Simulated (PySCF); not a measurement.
Gas-phase reaction: C2H4 ⇌ C2H2 (acetylene) + 2 H

Method: PySCF energies plus ideal-gas RRHO corrections (1 bar). Table values come from the NASA 1993 polynomials. † marks an energy on the PBE0/def2-TZVP geometry and frequencies; other levels use their own. MP2 freezes the core. Open shells (unrestricted): H (multiplicity 2); the rest are closed-shell singlets. B3LYP is the form with VWN-RPA correlation. MP2 isn't extrapolated to the basis-set limit; its ΔH°(298 K) is 567.5 kJ in def2-SVP and 580.5 kJ in def2-TZVPP. The harmonic model lacks anharmonicity and excited electronic states, which grow with temperature; levels with a mode under 35 cm⁻¹ are left out.

```tsv
level	ΔH°(298 K), kJ	minus table	ΔG°(1400 K), kJ
table	611.7	-	282.7
B3LYP/def2-TZVP†	617.9	6.2	289.2
MP2/def2-TZVPP†	580.5	-31.2	251.8
PBE/def2-SVP	612.3	0.6	285.4
PBE0/def2-TZVP	615.4	3.7	286.6
LDA/def2-TZVP†	671.1	59.4	342.4
```
